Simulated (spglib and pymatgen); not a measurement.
```cif
data_Ni4Ru4Sb24
_chemical_formula_sum 'Ni4 Sb24 Ru4'
_space_group_name_H-M_alt 'C2/m'
_space_group_IT_number 12
_space_group_name_Hall '-C 2y'
_cell_length_a 12.95845
_cell_length_b 9.24792
_cell_length_c 9.21426
_cell_angle_alpha 90.000
_cell_angle_beta 134.638
_cell_angle_gamma 90.000
loop_
_atom_site_label
_atom_site_type_symbol
_atom_site_symmetry_multiplicity
_atom_site_Wyckoff_symbol
_atom_site_fract_x
_atom_site_fract_y
_atom_site_fract_z
_atom_site_occupancy
Ni1 Ni 4 f 0.25000 0.25000 0.50000 1
Sb1 Sb 4 i 0.15567 0.00000 0.82145 1
Sb2 Sb 4 i 0.15704 0.00000 0.49656 1
Sb3 Sb 8 j 0.33733 0.15637 0.33850 1
Sb4 Sb 8 j 0.00264 0.33789 0.15927 1
Ru1 Ru 4 e 0.25000 0.25000 0.00000 1
```

Which lines does a powder of this crystal give with Co Kα radiation (λ = 1.79026 Å)?

Simulated powder pattern, Co Kα, λ = 1.79026 Å (kinematic, ideal powder, no thermal factors, no anomalous dispersion; the 30 strongest lines at most, above 1 %, up to 2θ = 90°):

| 2θ (°) | d (Å) | I/Imax (%) | hkl |
|---|---|---|---|
| 15.88 | 6.479 | 11 | (-2 0 1) |
| 27.40 | 3.779 | 13 | (021)+(-1 1 2) |
| 35.63 | 2.926 | 34 | (201) |
| 35.65 | 2.924 | 13 | (-2 0 3) |
| 35.66 | 2.924 | 100 | (130)+(-1 3 1) |
| 35.74 | 2.917 | 17 | (310) |
| 35.77 | 2.915 | 82 | (-3 1 3) |
| 35.89 | 2.905 | 48 | (-4 0 1) |
| 42.37 | 2.477 | 18 | (112) |
| 42.44 | 2.473 | 17 | (131) |
| 42.47 | 2.471 | 21 | (-2 2 3) |
| 42.59 | 2.465 | 18 | (-3 3 1) |
| 42.70 | 2.459 | 14 | (-4 2 3) |
| 42.82 | 2.452 | 17 | (-5 1 2) |
| 51.33 | 2.067 | 13 | (240) |
| 51.34 | 2.066 | 18 | (-2 4 2) |
| 51.43 | 2.063 | 18 | (420) |
| 51.46 | 2.062 | 12 | (-4 2 4) |
| 51.76 | 2.051 | 10 | (-6 0 4) |
| 56.53 | 1.890 | 11 | (222) |
| 56.55 | 1.890 | 11 | (-2 2 4) |
| 56.56 | 1.889 | 11 | (042) |
| 56.80 | 1.882 | 10 | (-4 4 2) |
| 57.02 | 1.875 | 10 | (-6 2 2) |
| 59.01 | 1.818 | 10 | (-1 1 4) |
| 59.15 | 1.814 | 19 | (331)+(-2 4 3) |
| 59.33 | 1.809 | 14 | (-4 4 3)+(510) |
| 59.39 | 1.807 | 11 | (-5 3 1) |
| 59.72 | 1.798 | 9.8 | (-7 1 4) |
| 82.21 | 1.362 | 13 | (-5 3 6)+(-4 6 1) |

Coordinates from mp-1219954 of the Materials Project (computed, not measured). By spglib and pymatgen, symprec 0.01 Å.
